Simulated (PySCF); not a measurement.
Gas-phase reaction: 4 CH₃OCH₃ → 4 CH₃OH + C₂H₂ (acetylene) + C₂H₆

Method: PySCF energies (xtb for GFN2) plus ideal-gas RRHO corrections (1 bar). Table values come from the NASA 1993 polynomials. † marks an energy on the PBE0/def2-TZVP geometry and frequencies; other levels use their own. MP2 freezes the core. 6-31G* has spherical d functions here. All species are closed-shell singlets. B3LYP is the form with VWN-RPA correlation. MP2 isn't extrapolated to the basis-set limit.

```json
[
 {"level": "table", "ΔH°(298 K), kJ": "77.0"},
 {"level": "B3LYP/6-31G*", "ΔH°(298 K), kJ": "207.4"},
 {"level": "B3LYP/def2-TZVP†", "ΔH°(298 K), kJ": "?"},
 {"level": "GFN2-xTB", "ΔH°(298 K), kJ": "?"},
 {"level": "HF/def2-TZVP†", "ΔH°(298 K), kJ": "86.5"},
 {"level": "MP2/def2-TZVPP†", "ΔH°(298 K), kJ": "?"},
 {"level": "PBE/def2-TZVP†", "ΔH°(298 K), kJ": "119.6"},
 {"level": "PBE0/def2-TZVP", "ΔH°(298 K), kJ": "?"},
 {"level": "LDA/def2-TZVP†", "ΔH°(298 K), kJ": "206.7"}
]
```

**Question.** Complete the blanks.

**Answer.** 
- B3LYP/def2-TZVP†, ΔH°(298 K), kJ: 94.2
- GFN2-xTB, ΔH°(298 K), kJ: 263.6
- MP2/def2-TZVPP†, ΔH°(298 K), kJ: 76.5
- PBE0/def2-TZVP, ΔH°(298 K), kJ: 129.4
